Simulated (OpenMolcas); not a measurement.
Spin-orbit levels of [NiF6]4-

[NiF6]4-, a model complex in vacuum: trigonal octahedron, bonds 50° from the threefold axis, Ni–F 1.94 Å; shape imposed, not necessarily the one it adopts.

Levels from SA-CASSCF(8,5) on the 3d orbitals, ANO-RCC-VDZP, scalar-relativistic DKH2, RICD integrals (OpenMolcas 26.06), with spin-orbit coupling by RASSI and atomic mean-field integrals over 45 states.

```csv
E (cm⁻¹),states,spin-free parts
0.0,1,3A2g 98 %
13.7,2,3A2g 98 %
7050,2,"3Eg 97 %, 3A1g 3 %"
7240,2,"3Eg 85 %, 3A1g 14 %"
7440,1,"3Eg 74 %, 3A1g 26 %"
7630,1,"3Eg 97 %, 3A2g 3 %"
7890,2,"3A1g 80 %, 3Eg 17 %, 3A2g 3 %"
7990,1,"3A1g 73 %, 3Eg 27 %"
11790,1,"3A2g 70 %, 3Eg 30 %"
12130,2,"3A2g 86 %, 3Eg 12 %"
12920,1,3Eg 99 %
13290,1,"3Eg 71 %, 3A2g 29 %"
13570,2,"3Eg 87 %, 3A2g 10 %"
13900,2,3Eg 99 %
18880,2,"1Eg 97 %, 3Eg 2 %"
24680,2,"1Eg 91 %, 3Eg 9 %"
25650,1,"1A1g 90 %, 3Eg 7 %, 3A2g 3 %"
27790,2,"3Eg 97 %, 1Eg 3 %"
28060,2,"3Eg 93 %, 1Eg 6 %"
28240,1,3Eg 100 %
```

Ligand-to-metal charge-transfer configurations lie outside the minimal active space. Bond lengths were set by rule and not optimised; energies are vertical at this geometry. CASSCF on this space leaves out dynamic correlation. Anions stand alone here, with no counter-ions or solvent.
